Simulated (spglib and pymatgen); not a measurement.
```yaml
crystal:
  lattice:
    - [5.13830, -4.07904, 0.00000]
    - [5.13830, 4.07904, 0.00000]
    - [-3.89668, 0.00000, 5.08811]
  atoms:
    - { symbol: Sr, position: [0.83110, 0.75350, 0.08090] }
    - { symbol: Sr, position: [0.24650, 0.16890, 0.91910] }
    - { symbol: B, position: [0.75100, 0.09960, 0.74430] }
    - { symbol: B, position: [0.90040, 0.24900, 0.25570] }
    - { symbol: B, position: [0.65920, 0.34080, 0.50000] }
    - { symbol: B, position: [0.80600, 0.65840, 0.49280] }
    - { symbol: B, position: [0.34160, 0.19400, 0.50720] }
    - { symbol: H, position: [0.29750, 0.64190, 0.71970] }
    - { symbol: H, position: [0.35810, 0.70250, 0.28030] }
    - { symbol: O, position: [0.40780, 0.30660, 0.41590] }
    - { symbol: O, position: [0.69340, 0.59220, 0.58410] }
    - { symbol: O, position: [0.82000, 0.88640, 0.54830] }
    - { symbol: O, position: [0.11360, 0.18000, 0.45170] }
    - { symbol: O, position: [0.70000, 0.19620, 0.26510] }
    - { symbol: O, position: [0.80380, 0.30000, 0.73490] }
    - { symbol: O, position: [0.90110, 0.09890, 0.00000] }
    - { symbol: O, position: [0.90570, 0.50050, 0.32840] }
    - { symbol: O, position: [0.49950, 0.09430, 0.67160] }
    - { symbol: O, position: [0.38170, 0.75870, 0.89830] }
    - { symbol: O, position: [0.24130, 0.61830, 0.10170] }
```

Question: Compute the reciprocal basis b1, b2, b3 (a_i·b_j = 2π δ_ij).

Answer: rows in 1/Å:
```
 0.6114  -0.7702   0.4682
 0.6114   0.7702   0.4682
 0.0000   0.0000   1.2349
```

Zone volume 1.163 Å⁻³.

Question: How many irreducible k-points remain of a Γ-centred 4×4×5 mesh, with time reversal?

Answer: 27 of 80.

The structure is the DFT-relaxed one (GGA, GGA+U or r2SCAN) of Materials Project entry mp-699248. Worked out with spglib and pymatgen to 0.01 Å.
